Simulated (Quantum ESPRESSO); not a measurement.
**Quantum ESPRESSO run on PtAl₂ (I4mm, 3 atoms in the cell): self-consistent single point**

Computed with PBE, PSlibrary PAW (PBE) pseudopotentials (plane waves; Quantum ESPRESSO).

Input as run:

```fortran
&control
   calculation = 'scf',
   prefix = 'PtAl2',
   outdir = './tmp',
   pseudo_dir = './',
   tprnfor = .true.,
   tstress = .true.,
/
&system
   ibrav = 7,
   celldm(1) = 7.92085901,
   celldm(3) = 1.4142135624,
   nat = 3,
   ntyp = 2,
   ecutwfc = 45,
   ecutrho = 450,
   occupations = 'smearing',
   smearing = 'gaussian',
   degauss = 0.0073499,
/
&electrons
   conv_thr = 1.0d-10,
/
ATOMIC_SPECIES
Al    26.9815  Al.pbe-n-kjpaw_psl.1.0.0.UPF
Pt   195.0840  Pt.pbe-n-kjpaw_psl.1.0.0.UPF
ATOMIC_POSITIONS crystal
Al    0.50000000   -0.25000000    0.25000000
Al    1.50000000   -0.75000000    0.75000000
Pt    0.01687000   -0.00843500   -0.00843500
K_POINTS automatic
5 5 5  0 0 0
```

Log, with long lists cut:

```
     file Al.pbe-n-kjpaw_psl.1.0.0.UPF: wavefunction(s)  3S 3P renormalized
     file Pt.pbe-n-kjpaw_psl.1.0.0.UPF: wavefunction(s)  6S 5D renormalized
     G-vector sticks info
     --------------------
     sticks:   dense  smooth     PW     G-vecs:    dense   smooth      PW
     Sum        1945     769    241                56833    14331    2421

     bravais-lattice index     =            7
     lattice parameter (alat)  =       7.9209  a.u.
     unit-cell volume          =     351.4001 (a.u.)^3
     number of atoms/cell      =            3
     number of atomic types    =            2
     number of electrons       =        16.00
     number of Kohn-Sham states=           12
     kinetic-energy cutoff     =      45.0000  Ry
     charge density cutoff     =     450.0000  Ry
     scf convergence threshold =      1.0E-10
     mixing beta               =       0.7000
     number of iterations used =            8  plain     mixing
     Exchange-correlation= SLA  PW   PBX  PBC
                           (   1   4   3   4   0   0   0)

     crystal axes: (cart. coord. in units of alat)
               a(1) = (   0.500000  -0.500000   0.707107 )
               a(2) = (   0.500000   0.500000   0.707107 )
               a(3) = (  -0.500000  -0.500000   0.707107 )

     reciprocal axes: (cart. coord. in units 2 pi/alat)
               b(1) = (  1.000000 -1.000000  0.000000 )
               b(2) = (  0.000000  1.000000  0.707107 )
               b(3) = ( -1.000000  0.000000  0.707107 )

     ./Al.pbe-n-kjpaw_psl.1.0.0.UPF
     Pseudo is Projector augmented-wave + core cor, Zval =  3.0
     Shape of augmentation charge: PSQ
     Using radial grid of 1135 points,  6 beta functions with:
     Q(r) pseudized with 0 coefficients

     ./Pt.pbe-n-kjpaw_psl.1.0.0.UPF
     Pseudo is Projector augmented-wave + core cor, Zval = 10.0
     Shape of augmentation charge: PSQ
     Using radial grid of 1277 points,  6 beta functions with:
     Q(r) pseudized with 0 coefficients

     atomic species   valence    mass     pseudopotential
     Al                3.00    26.98150     Al( 1.00)
     Pt               10.00   195.08400     Pt( 1.00)

      4 Sym. Ops. (no inversion) found

   Cartesian axes

     site n.     atom                  positions (alat units)
         1        Al     tau(   1) = (   0.0000000  -0.5000000   0.3535534  )
         2        Al     tau(   2) = (   0.0000000  -1.5000000   1.0606602  )
         3        Pt     tau(   3) = (   0.0084350  -0.0084350   0.0000000  )

     number of k points=    27  Gaussian smearing, width (Ry)=  0.0073
                       cart. coord. in units 2pi/alat
        k(    1) = (   0.0000000   0.0000000   0.0000000), wk =   0.0160000
        k(    2) = (  -0.2000000   0.0000000   0.1414214), wk =   0.1280000
        k(    3) = (  -0.4000000   0.0000000   0.2828427), wk =   0.1280000
   [... 24 lines left out ...]

     Dense  grid:    56833 G-vectors     FFT dimensions: (  54,  54,  54)

     Smooth grid:    14331 G-vectors     FFT dimensions: (  36,  36,  36)

     Initial potential from superposition of free atoms

     starting charge      15.9954, renormalised to      16.0000

     Self-consistent Calculation

     iteration #  1     ecut=    45.00 Ry     beta= 0.70
     Davidson diagonalization with overlap
     ethr =  1.00E-02,  avg # of iterations =  5.7

     Threshold (ethr) on eigenvalues was too large:
     Diagonalizing with lowered threshold

     Davidson diagonalization with overlap
     ethr =  5.99E-04,  avg # of iterations =  3.6

     total energy              =    -826.44095164 Ry
     estimated scf accuracy    <       0.12810639 Ry

     iteration #  2     ecut=    45.00 Ry     beta= 0.70
     Davidson diagonalization with overlap
     ethr =  8.01E-04,  avg # of iterations =  2.4

     total energy              =    -826.46113383 Ry
     estimated scf accuracy    <       0.18940302 Ry

     iteration #  3     ecut=    45.00 Ry     beta= 0.70
     Davidson diagonalization with overlap
     ethr =  8.01E-04,  avg # of iterations =  2.0

     total energy              =    -826.49398966 Ry
     estimated scf accuracy    <       0.00181239 Ry

   [... 8 blocks of this kind left out ...]

     iteration # 12     ecut=    45.00 Ry     beta= 0.70
     Davidson diagonalization with overlap
     ethr =  1.11E-12,  avg # of iterations =  3.4

     total energy              =    -826.49572625 Ry
     estimated scf accuracy    <          2.9E-10 Ry

     iteration # 13     ecut=    45.00 Ry     beta= 0.70
     Davidson diagonalization with overlap
     ethr =  1.11E-12,  avg # of iterations =  1.0

     End of self-consistent calculation

          k = 0.0000 0.0000 0.0000 (  1807 PWs)   bands (ev):

    -0.5778   4.5843   4.5893   4.5893   5.9317   5.9340  12.5298  13.4004
    13.4004  13.4111  14.9500  14.9602

          k =-0.2000 0.0000 0.1414 (  1805 PWs)   bands (ev):

    -0.0409   4.2941   4.7435   4.7465   5.9002   5.9026   9.6797  12.2627
    12.2647  13.1574  15.1261  15.2229

   [... 25 blocks of this kind left out ...]

     the Fermi energy is     9.7253 ev

!    total energy              =    -826.49572625 Ry
     estimated scf accuracy    <          6.0E-11 Ry
     smearing contrib. (-TS)   =      -0.00149953 Ry
     internal energy E=F+TS    =    -826.49422671 Ry

     The total energy is F=E-TS. E is the sum of the following terms:
     one-electron contribution =       2.52782247 Ry
     hartree contribution      =      12.86930542 Ry
     xc contribution           =     -29.16496122 Ry
     ewald contribution        =     -58.63259239 Ry
     one-center paw contrib.   =    -754.09380099 Ry

     convergence has been achieved in  13 iterations

     Forces acting on atoms (cartesian axes, Ry/au):

     atom    1 type  1   force =     0.00557829   -0.00557829    0.00000000
     atom    2 type  1   force =     0.00557829   -0.00557829    0.00000000
     atom    3 type  2   force =    -0.01115659    0.01115659    0.00000000

     Total force =     0.019324     Total SCF correction =     0.000001

          total   stress  (Ry/bohr**3)                   (kbar)     P=       15.75
   0.00010542   0.00000485   0.00000000           15.51        0.71        0.00
   0.00000485   0.00010542  -0.00000000            0.71       15.51       -0.00
   0.00000000  -0.00000000   0.00011028            0.00       -0.00       16.22

   JOB DONE.
```

The run converged in 13 iterations.

The starting cell has typed, rounded lattice constants, without a prior relaxation at this level. Its lattice was rescaled by up to half a per cent. One atom was moved a little off its site on purpose. Spin polarisation is off.

Cost on one core of a shared machine: roughly 80 s.
